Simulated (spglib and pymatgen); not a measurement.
# SrTeH2O4: one structure

Data:

```yaml
crystal:
  lattice:
    - [7.97914, 0.00000, 0.00000]
    - [0.00000, 7.25689, 0.00000]
    - [-2.49540, 0.00000, 8.02502]
  atoms:
    - { symbol: Sr, position: [0.39920, 0.63900, 0.66300] }
    - { symbol: Sr, position: [0.60080, 0.36100, 0.33700] }
    - { symbol: Sr, position: [0.60080, 0.13900, 0.83700] }
    - { symbol: Sr, position: [0.39920, 0.86100, 0.16300] }
    - { symbol: Te, position: [0.78090, 0.82760, 0.50630] }
    - { symbol: Te, position: [0.21910, 0.17240, 0.49370] }
    - { symbol: Te, position: [0.21910, 0.32760, 0.99370] }
    - { symbol: Te, position: [0.78090, 0.67240, 0.00630] }
    - { symbol: H, position: [0.19370, 0.55740, 0.29510] }
    - { symbol: H, position: [0.80630, 0.44260, 0.70490] }
    - { symbol: H, position: [0.80630, 0.05740, 0.20490] }
    - { symbol: H, position: [0.19370, 0.94260, 0.79510] }
    - { symbol: H, position: [0.01380, 0.58600, 0.33860] }
    - { symbol: H, position: [0.98620, 0.41400, 0.66140] }
    - { symbol: H, position: [0.98620, 0.08600, 0.16140] }
    - { symbol: H, position: [0.01380, 0.91400, 0.83860] }
    - { symbol: O, position: [0.56470, 0.69710, 0.44970] }
    - { symbol: O, position: [0.43530, 0.30290, 0.55030] }
    - { symbol: O, position: [0.43530, 0.19710, 0.05030] }
    - { symbol: O, position: [0.56470, 0.80290, 0.94970] }
    - { symbol: O, position: [0.69390, 0.02270, 0.35190] }
    - { symbol: O, position: [0.30610, 0.97730, 0.64810] }
    - { symbol: O, position: [0.30610, 0.52270, 0.14810] }
    - { symbol: O, position: [0.69390, 0.47730, 0.85190] }
    - { symbol: O, position: [0.77850, 0.92750, 0.71320] }
    - { symbol: O, position: [0.22150, 0.07250, 0.28680] }
    - { symbol: O, position: [0.22150, 0.42750, 0.78680] }
    - { symbol: O, position: [0.77850, 0.57250, 0.21320] }
    - { symbol: O, position: [0.14390, 0.58740, 0.38790] }
    - { symbol: O, position: [0.85610, 0.41260, 0.61210] }
    - { symbol: O, position: [0.85610, 0.08740, 0.11210] }
    - { symbol: O, position: [0.14390, 0.91260, 0.88790] }
```

Problem. Reduce this cell to its standard setting and name the space group.

Solution. Monoclinic, point group 2/m, Pearson symbol mP32; the primitive cell holds 32 atoms. Sites, in one of the equivalent choices of origin:

Space group P2₁/c (No. 14); a = 7.9791 Å, b = 7.2569 Å, c = 8.4040 Å, α = 90.00°, β = 107.27°, γ = 90.00°

```csv
atom,site,symmetry,x,y,z
Sr,4e,1,0.6008,0.3610,0.3370
Te,4e,1,0.2191,0.1724,0.4937
H,4e,1,0.1937,0.5574,0.2951
H,4e,1,0.0138,0.5860,0.3386
O,4e,1,0.4353,0.1971,0.0503
O,4e,1,0.3061,0.5227,0.1481
O,4e,1,0.2215,0.0725,0.2868
O,4e,1,0.8561,0.0874,0.1121
```

Coordinates from mp-1200674 of the Materials Project (computed, not measured). By spglib and pymatgen, symprec 0.01 Å.
